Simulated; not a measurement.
Space group Pm-3m (No. 221); a = b = c = 3.9113 Å, α = β = γ = 90.00°

```tsv
atom	site	symmetry	x	y	z
In	1a	m-3m	0.0000	0.0000	0.0000
Bi	1b	m-3m	0.5000	0.5000	0.5000
```

In a 2×2×2 supercell of the conventional cell, repeated periodically, the In atom at (0.0000, 0.0000, 0.0000) of the first cell is removed; no atom relaxes.

Question: Give the symmetry of the changed crystal and its independent sites.

Answer: Cubic, point group m-3m (order 48, from 48), Pearson symbol cP15. Geometry alone; nothing is said of energy. Sites in one of the equivalent settings:

Space group Pm-3m (No. 221); a = b = c = 7.823 Å, α = β = γ = 90.00°

```tsv
atom	site	symmetry	x	y	z
In	3d	4/mm.m	0.0000	0.0000	0.5000
In	3c	4/mm.m	0.0000	0.5000	0.5000
In	1b	m-3m	0.5000	0.5000	0.5000
Bi	8g	.3m	0.2500	0.2500	0.2500
```

Relaxed structure: PBE, not spin-polarised, no dispersion term. The cell is a decorated prototype, which may or may not be a known phase. By spglib and pymatgen, symprec 0.01 Å.
